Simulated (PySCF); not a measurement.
Gas-phase reaction: C2F6 + 2 Cl2 ⇌ 6 F + C2Cl4

Computed with PySCF and rigid-rotor harmonic-oscillator thermochemistry at 1 bar. † marks an energy on the PBE0/def2-TZVP geometry and frequencies; other levels use their own. MP2 freezes the core. 6-31G* has spherical d functions here. Open shells (unrestricted): F (multiplicity 2, electronic degeneracy 6); the rest are closed-shell singlets. Spin-orbit splitting is ignored; it lowers the true energy and changes the entropy of F. MP2 isn't extrapolated to the basis-set limit; its ΔH°(298 K) is 1761.4 kJ in def2-SVP and 1842.1 kJ in def2-TZVPP. The harmonic model lacks anharmonicity and excited electronic states, which grow with temperature; levels with a mode under 35 cm⁻¹ are left out. Internal rotation in C2F6 is treated as a harmonic vibration of one conformer, which makes the entropy rough. Soft modes under 120 cm⁻¹ make the harmonic entropy rough for C2Cl4.

```
level               ΔE electronic, kJ  ΔH°(298 K), kJ  ΔS°(298 K), J/K  ΔG°(2500 K), kJ
------------------  -----------------  --------------  ---------------  ---------------
BLYP/def2-TZVP†                  1866            1840              526              458
HF/6-31G*                        1101            1070              526             -321
HF/def2-TZVP†                    1111            1086              526             -297
M06-2X/def2-TZVP†                1848            1823              526              441
MP2/def2-TZVPP†                  1867            1842              526              460
PBE/def2-TZVP†                   1940            1915              526              533
ωB97M-V/def2-TZVP†               1846            1821              526              439
ωB97X-V/def2-TZVP†               1843            1818              526              436
```
ΔH° is lowest at HF/6-31G* and highest at PBE/def2-TZVP†. No reference value is set beside these.
